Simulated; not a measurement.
Species: C2N2, charge 0, multiplicity 1. 
Structure (B3LYP-D3(BJ)/def2-TZVP minimum search):
SMILES: N#CC#N
```xyz
4

N      0.0000     0.0000    -1.8403
C      0.0000     0.0000    -0.6880
C      0.0000     0.0000     0.6880
N      0.0000     0.0000     1.8403
```

Atomisation energy built up term by term with the program (kcal/mol; UHF references for open shells; valence terms freeze the core; atomic spin-orbit terms are left out). CBS(X,Y): correlation extrapolated as X^-3; Hartree-Fock from the larger set.

The Hartree-Fock reference is unstable (checked in the largest basis), which strains HF and MP2. 

```json
[
 {"term": "Hartree-Fock", "basis": "aug-cc-pVQZ", "kcal/mol": "293.35"},
 {"term": "CCSD correlation", "basis": "CBS(aug-cc-pVTZ,aug-cc-pVQZ)", "kcal/mol": "?"},
 {"term": "(T)", "basis": "CBS(aug-cc-pVTZ,aug-cc-pVQZ)", "kcal/mol": "?"},
 {"term": "core correlation", "basis": "cc-pwCVTZ", "kcal/mol": "3.42"},
 {"term": "scalar relativity (X2C)", "basis": "cc-pVTZ-DK against cc-pVTZ", "kcal/mol": "-0.45"},
 {"term": "sum: De", "basis": "", "kcal/mol": "?"}
]
```

Q: What belongs in the gaps?

A: 
- CCSD correlation, kcal/mol: 184.40
- (T), kcal/mol: 20.28
- sum: De, kcal/mol: 501.0
